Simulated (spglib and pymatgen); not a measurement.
# TbBRh3 structure problem

TbBRh3: cubic, a = 4.1792 Å, b = 4.1792 Å, c = 4.1792 Å, α = 90.00°, β = 90.00°, γ = 90.00°.

Task: Compute d for (3 1 -2) and (121) and their interplanar angle.

Result: d(3 1 -2) = 1.117 Å, d(121) = 1.706 Å, angle between normals 70.9°; both lie in the zone [1 -1 1].

Task: Give the spacings of the planes (121) and (310) and the angle between them.

Result: d(121) = 1.706 Å, d(310) = 1.322 Å, angle between normals 49.8°; both lie in the zone [-1 3 -5].

Task: Compute d for (100) and (-1 1 2) and their interplanar angle.

Result: d(100) = 4.179 Å, d(-1 1 2) = 1.706 Å, angle between normals 114.1°; both lie in the zone [0 -2 1].

The structure is the DFT-relaxed one (GGA, GGA+U or r2SCAN) of Materials Project entry mp-3869. (spglib and pymatgen; tolerance 0.01 Å.)
